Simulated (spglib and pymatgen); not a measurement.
Data:

```
YPt
1.0
    7.04623     0.00000     0.00000
    0.00000     4.51369     0.00000
    0.00000     0.00000     5.55213
Y Pt
4 4
Direct
  0.18198   0.25000   0.63963
  0.81802   0.75000   0.36037
  0.31802   0.75000   0.13963
  0.68198   0.25000   0.86037
  0.04284   0.25000   0.15288
  0.95716   0.75000   0.84712
  0.45716   0.75000   0.65288
  0.54284   0.25000   0.34712
```

### Question
Reduce this cell to its standard setting and name the space group.

### Answer
Orthorhombic, point group mmm, Pearson symbol oP8; the primitive cell holds 8 atoms. Sites, in one of the equivalent choices of origin:

Space group Pnma (No. 62); a = 7.0462 Å, b = 4.5137 Å, c = 5.5521 Å, α = 90.00°, β = 90.00°, γ = 90.00°

| atom | site | symmetry | x | y | z |
|---|---|---|---|---|---|
| Y | 4c | .m. | 0.1820 | 0.2500 | 0.6396 |
| Pt | 4c | .m. | 0.0428 | 0.2500 | 0.1529 |

Structure: Materials Project mp-1025448, relaxed with DFT. (spglib and pymatgen; tolerance 0.01 Å.)
